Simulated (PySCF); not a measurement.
Gas-phase reaction: GaH(CH₃)₂ = GaH₃ + CH₃ + CH

Energies from PySCF, thermal terms from the rigid-rotor harmonic-oscillator model, ideal gas at 1 bar. † marks an energy on the PBE0/def2-TZVP geometry and frequencies; other levels use their own. Open shells (unrestricted): CH₃ (multiplicity 2), CH (multiplicity 2); the rest are closed-shell singlets. Spin-orbit splitting is ignored; it lowers the true energy and changes the entropy of CH. B3LYP is the form with VWN-RPA correlation. Ga: all electrons, no relativistic terms. GaH(CH₃)₂, GaH₃: computed as isolated molecules; such fragments, hydroxides, amides, oligomers or adducts are transient or little studied in the gas. Warning, spin contamination: CH (B3LYP/def2-TZVP†, BLYP/def2-TZVP†, PBE/def2-SVP, ωB97X-V/def2-TZVP†).

B3LYP/def2-TZVP† gives ΔH°(298 K) = 813 kJ.

**Question.** What do ωB97X-V/def2-TZVP†, BLYP/def2-TZVP†, PBE/def2-SVP give?

**Answer.** ωB97X-V/def2-TZVP†: 850 kJ; BLYP/def2-TZVP†: 802 kJ; PBE/def2-SVP: 886 kJ. For scale, ΔH°(298 K) is 813 kJ at this level, 849 kJ at ωB97M-V/def2-TZVP†, and runs from 802 to 1006 kJ over the 13 levels computed.
